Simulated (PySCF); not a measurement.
Gas-phase reaction: 2 TiCl4.NH3 → 2 TiCl4 + N2 + 6 H

Energies from PySCF (xtb for GFN2), thermal terms from the rigid-rotor harmonic-oscillator model, ideal gas at 1 bar. † marks an energy on the PBE0/def2-TZVP geometry and frequencies; other levels use their own. MP2 freezes the core. 6-31G* has spherical d functions here. Open shells (unrestricted): H (multiplicity 2); the rest are closed-shell singlets. GFN2 has no spin-polarisation term. B3LYP is the form with VWN-RPA correlation. Adducts (TiCl4.NH3) have no counterpoise correction, and HF, PBE, BLYP, B3LYP and PBE0 lack dispersion. TiCl4.NH3: computed as isolated molecules; such fragments, hydroxides, amides, oligomers or adducts are transient or little studied in the gas. MP2 isn't extrapolated to the basis-set limit; its ΔH°(298 K) is 1376.7 kJ in def2-SVP and 1439.8 kJ in def2-TZVPP. The harmonic model lacks anharmonicity and excited electronic states, which grow with temperature; levels with a mode under 35 cm⁻¹ are left out. Soft modes under 120 cm⁻¹ make the harmonic entropy rough for TiCl4.NH3, TiCl4.

| level | ΔE electronic, kJ | ΔH°(298 K), kJ | ΔS°(298 K), J/K | ΔG°(1200 K), kJ |
|---|---|---|---|---|
| B3LYP/6-31G* | 1678 | 1517 | 766 | 559 |
| B3LYP/def2-TZVP† | 1644 | 1486 | 763 | 533 |
| BLYP/def2-TZVP† | 1586 | 1427 | 763 | 474 |
| GFN2-xTB | 2164 | 2020 | 753 | 1083 |
| HF/def2-TZVP† | 1294 | 1136 | 763 | 183 |
| M06-2X/def2-TZVP† | 1682 | 1524 | 763 | 571 |
| MP2/def2-SVP† | 1535 | 1377 | 763 | 424 |
| MP2/def2-TZVPP† | 1598 | 1440 | 763 | 487 |
| ωB97M-V/def2-TZVP† | 1681 | 1522 | 763 | 569 |
ΔH° is lowest at HF/def2-TZVP† and highest at GFN2-xTB. No reference value is set beside these.
